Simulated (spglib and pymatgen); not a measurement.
## Cs2RbScBr6: a form to analyse

This cell was written in a non-standard basis with a shifted origin.

```yaml
crystal:
  lattice:
    - [11.89674, 11.89674, 11.89674]
    - [5.94837, 11.89674, 5.94837]
    - [0.00000, -5.94837, 5.94837]
  atoms:
    - { symbol: Br, position: [0.64805, 0.39678, 0.32421] }
    - { symbol: Br, position: [0.54393, 0.05296, 0.87627] }
    - { symbol: Br, position: [0.54393, 0.05296, 0.42833] }
    - { symbol: Br, position: [0.99187, 0.60502, 0.42833] }
    - { symbol: Br, position: [0.09599, 0.94884, 0.32421] }
    - { symbol: Br, position: [0.09599, 0.94884, 0.87627] }
    - { symbol: Cs, position: [0.06996, 0.50090, 0.87627] }
    - { symbol: Cs, position: [0.56996, 0.50090, 0.87627] }
    - { symbol: Rb, position: [0.81996, 0.50090, 0.87627] }
    - { symbol: Sc, position: [0.31996, 0.50090, 0.87627] }
```

Task: Determine the space group and list the independent atoms.

Result: Cubic, point group m-3m, Pearson symbol cF40; the primitive cell holds 10 atoms. Sites, in one of the equivalent choices of origin:

Space group Fm-3m (No. 225); a = b = c = 11.897 Å, α = β = γ = 90.00°

| atom | site | symmetry | x | y | z |
|---|---|---|---|---|---|
| Cs | 8c | -43m | 0.2500 | 0.2500 | 0.2500 |
| Rb | 4b | m-3m | 0.5000 | 0.5000 | 0.5000 |
| Sc | 4a | m-3m | 0.0000 | 0.0000 | 0.0000 |
| Br | 24e | 4m.m | 0.0000 | 0.0000 | 0.2240 |

Coordinates from mp-1112119 of the Materials Project (computed, not measured). Worked out with spglib and pymatgen to 0.01 Å.
